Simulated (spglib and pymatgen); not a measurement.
**SmTl: a form to analyse**

Space group Pm-3m (No. 221); a = 3.8698 Å, b = 3.8698 Å, c = 3.8698 Å, α = 90.00°, β = 90.00°, γ = 90.00°

```json
[
 {"atom": "Sm", "site": "1a", "symmetry": "m-3m", "x": "0.0000", "y": "0.0000", "z": "0.0000"},
 {"atom": "Tl", "site": "1b", "symmetry": "m-3m", "x": "0.5000", "y": "0.5000", "z": "0.5000"}
]
```

### Question
Compute the powder pattern for Cu Kα radiation (λ = 1.54184 Å).

### Answer
Simulated powder pattern, Cu Kα, λ = 1.54184 Å (kinematic, ideal powder, no thermal factors, no anomalous dispersion; the 30 strongest lines at most, above 1 %, up to 2θ = 90°):

| 2θ (°) | d (Å) | I/Imax (%) | hkl |
|---|---|---|---|
| 22.98 | 3.870 | 2.6 | (100) |
| 32.73 | 2.736 | 100 | (110) |
| 46.96 | 1.935 | 19 | (200) |
| 52.91 | 1.731 | 1.3 | (210) |
| 58.41 | 1.580 | 39 | (211) |
| 68.59 | 1.368 | 12 | (220) |
| 78.10 | 1.224 | 17 | (310) |
| 87.28 | 1.117 | 4.4 | (222) |

Structure: Materials Project mp-11568, relaxed with DFT. (spglib and pymatgen; tolerance 0.01 Å.)
